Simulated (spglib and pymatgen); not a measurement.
**Ho5Zr3(Ni4As3)4: one structure**

```cif
data_As12Ho5Ni16Zr3
_chemical_formula_sum 'Ho5 Zr3 Ni16 As12'
_space_group_name_H-M_alt 'P-62m'
_space_group_IT_number 189
_space_group_name_Hall 'P -6 -2'
_cell_length_a 12.77977
_cell_length_b 12.77977
_cell_length_c 3.89944
_cell_angle_alpha 90.000
_cell_angle_beta 90.000
_cell_angle_gamma 120.000
loop_
_atom_site_label
_atom_site_type_symbol
_atom_site_symmetry_multiplicity
_atom_site_Wyckoff_symbol
_atom_site_fract_x
_atom_site_fract_y
_atom_site_fract_z
_atom_site_occupancy
Ho1 Ho 3 g 0.81910 0.81910 0.50000 1
Ho2 Ho 2 c 0.33333 0.66667 0.00000 1
Zr1 Zr 3 f 0.00000 0.56260 0.00000 1
Ni1 Ni 3 g 0.27640 0.27640 0.50000 1
Ni2 Ni 6 j 0.19170 0.37370 0.00000 1
Ni3 Ni 6 k 0.12090 0.48100 0.50000 1
Ni4 Ni 1 a 0.00000 0.00000 0.00000 1
As1 As 3 f 0.17740 0.17740 0.00000 1
As2 As 6 k 0.30820 0.48100 0.50000 1
As3 As 3 f 0.00000 0.35400 0.00000 1
```

**Question.** Compute the powder pattern for Mo Kα radiation (λ = 0.71073 Å).

**Answer.** Simulated powder pattern, Mo Kα, λ = 0.71073 Å (kinematic, ideal powder, no thermal factors, no anomalous dispersion; the 30 strongest lines at most, above 1 %, up to 2θ = 45°):

| 2θ (°) | d (Å) | I/Imax (%) | hkl |
|---|---|---|---|
| 13.30 | 3.070 | 12 | (3 1 -4 0) |
| 14.31 | 2.852 | 9.3 | (2 1 -3 1) |
| 15.24 | 2.680 | 27 | (3 0 -3 1) |
| 16.09 | 2.539 | 6.2 | (3 2 -5 0) |
| 16.53 | 2.471 | 100 | (2 2 -4 1) |
| 16.92 | 2.415 | 23 | (4 1 -5 0) |
| 16.95 | 2.412 | 55 | (3 1 -4 1) |
| 18.12 | 2.257 | 5.7 | (4 0 -4 1) |
| 18.48 | 2.214 | 9.2 | (5 0 -5 0) |
| 19.93 | 2.053 | 11 | (4 1 -5 1) |
| 20.60 | 1.988 | 13 | (5 1 -6 0) |
| 21.00 | 1.950 | 37 | (0002) |
| 21.28 | 1.925 | 8.4 | (5 0 -5 1) |
| 21.92 | 1.869 | 12 | (3 3 -6 1) |
| 22.22 | 1.845 | 37 | (6 0 -6 0) |
| 24.89 | 1.649 | 19 | (4 3 -7 1) |
| 27.09 | 1.517 | 12 | (4 1 -5 2) |
| 27.82 | 1.478 | 8.3 | (4 4 -8 1) |
| 29.58 | 1.392 | 8.6 | (5 1 -6 2) |
| 30.02 | 1.372 | 7.4 | (7 1 -8 1) |
| 30.76 | 1.340 | 27 | (6 0 -6 2) |
| 31.41 | 1.313 | 9.5 | (6 3 -9 1) |
| 32.30 | 1.278 | 10 | (7 2 -9 1) |
| 34.24 | 1.207 | 7.3 | (6 4 -10 1) |
| 34.33 | 1.204 | 11 | (2 2 -4 3) |
| 34.54 | 1.197 | 6.8 | (3 1 -4 3) |
| 34.87 | 1.186 | 7.3 | (7 3 -10 1) |
| 35.67 | 1.160 | 5.9 | (9 1 -10 0)+(6 5 -11 0) |
| 38.84 | 1.069 | 5.6 | (5 5 -10 2) |
| 41.76 | 0.997 | 6.7 | (9 1 -10 2)+(6 5 -11 2) |

Coordinates from mp-1205128 of the Materials Project (computed, not measured). By spglib and pymatgen, symprec 0.01 Å.
